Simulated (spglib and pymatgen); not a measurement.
# YZnRh in Pnma

Space group Pnma (No. 62); a = 6.890 Å, b = 4.082 Å, c = 7.990 Å, α = β = γ = 90.00°

```
atom  site  symmetry       x       y       z
----  ----  --------  ------  ------  ------
Y       4c       .m.  0.0328  0.2500  0.6852
Zn      4c       .m.  0.1426  0.2500  0.0648
Rh      4c       .m.  0.2614  0.2500  0.3792
```

### Question
How many optical modes are there at Γ, of which symmetry, and which show in IR and Raman spectra?

### Answer
Point group mmm, 12 atoms in the primitive cell, 36 modes. Γ = 6Ag + 3B1g + 6B2g + 3B3g + 3Au + 6B1u + 3B2u + 6B3u. Acoustic: B1u + B2u + B3u. IR active: 5B1u + 2B2u + 5B3u. Raman active: 6Ag + 3B1g + 6B2g + 3B3g. Silent: 3Au. (Labels as in phonopy's character tables, standard setting.)

Coordinates from mp-1207608 of the Materials Project (computed, not measured). Worked out with spglib and pymatgen to 0.01 Å.
